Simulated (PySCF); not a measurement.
Sn(H)(Me)(NH2)2 (CH8N2Sn), SMILES [CH3][SnH]([NH2])[NH2].

Coordinates come from a B3LYP-D3(BJ)/def2-SVP optimisation. The structure was generated by enumeration; whether it is a known compound was not checked. The def2 effective core potentials stand for the cores of Sn; spin–orbit coupling is left out. One conformer was computed; it need not be the lowest.

Two levels are set side by side: PBE/def2-TZVP (PySCF) and HF/def2-TZVP (PySCF). Same geometry, gas phase. Differences are taken from unrounded values.

| quantity | HF |
|---|---|
| orbital gap (eV) | 12.77 |
| highest occupied level (eV) | -10.13 |
| lowest empty level (eV) | 2.64 |
| dipole moment (D) | 1.48 |
| mean polarisability (bohr³) | 63.2 |

**Question.** What does PBE give, and how far is it from HF? (Estimate from the structure and the level; the computed values follow.)

**Answer.** 
```
quantity                       PBE  PBE minus HF
---------------------------  -----  ------------
orbital gap (eV)              4.43         -8.34
highest occupied level (eV)  -5.29          4.83
lowest empty level (eV)      -0.86         -3.50
dipole moment (D)             1.46         -0.02
mean polarisability (bohr³)   71.7           8.5
```

PBE's occupied levels lie high since its potential decays too fast outside the molecule; exact exchange lowers them and widens the gap. Loosely held outer electrons make PBE densities more polarisable. Differences between two approximate levels are no errors against the true value.

Rough cost on one machine, each run with all the roots and properties that it gave: HF against PBE about 1/3.
